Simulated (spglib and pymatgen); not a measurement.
Space group Pnma (No. 62); a = 10.228 Å, b = 3.904 Å, c = 12.802 Å, α = β = γ = 90.00°

| atom | site | symmetry | x | y | z |
|---|---|---|---|---|---|
| Eu | 4c | .m. | 0.2728 | 0.2500 | 0.4996 |
| Dy | 4c | .m. | 0.0143 | 0.2500 | 0.7429 |
| Cu | 4c | .m. | 0.2371 | 0.2500 | 0.2235 |
| S | 4c | .m. | 0.0541 | 0.2500 | 0.1145 |
| S | 4c | .m. | 0.4106 | 0.2500 | 0.1066 |
| S | 4c | .m. | 0.2394 | 0.7500 | 0.3293 |

All S atoms are moved by 0.15 Å along [100], the rest is kept.

**Question.** What space group results, and how do the sites split?

**Answer.** Orthorhombic, point group mm2 (order 4, from 8), Pearson symbol oP24. Geometry alone; nothing is said of energy. Sites in one of the equivalent settings:

Space group Pmc2₁ (No. 26); a = 3.904 Å, b = 12.802 Å, c = 10.228 Å, α = 90.00°, β = 90.00°, γ = 90.00°

| atom | site | symmetry | x | y | z |
|---|---|---|---|---|---|
| Eu | 2a | m.. | 0.0000 | 0.2504 | 0.2728 |
| Eu | 2b | m.. | 0.5000 | 0.2496 | 0.7272 |
| Dy | 2a | m.. | 0.0000 | 0.0071 | 0.0143 |
| Dy | 2b | m.. | 0.5000 | 0.5071 | 0.4857 |
| Cu | 2a | m.. | 0.0000 | 0.5265 | 0.2371 |
| Cu | 2b | m.. | 0.5000 | 0.0265 | 0.2629 |
| S | 2a | m.. | 0.0000 | 0.6355 | 0.0395 |
| S | 2b | m.. | 0.5000 | 0.1355 | 0.4312 |
| S | 2a | m.. | 0.0000 | 0.6434 | 0.3959 |
| S | 2b | m.. | 0.5000 | 0.1434 | 0.0748 |
| S | 2a | m.. | 0.0000 | 0.0793 | 0.7459 |
| S | 2b | m.. | 0.5000 | 0.4207 | 0.2247 |

Coordinates from mp-542765 of the Materials Project (computed, not measured). By spglib and pymatgen, symprec 0.01 Å.
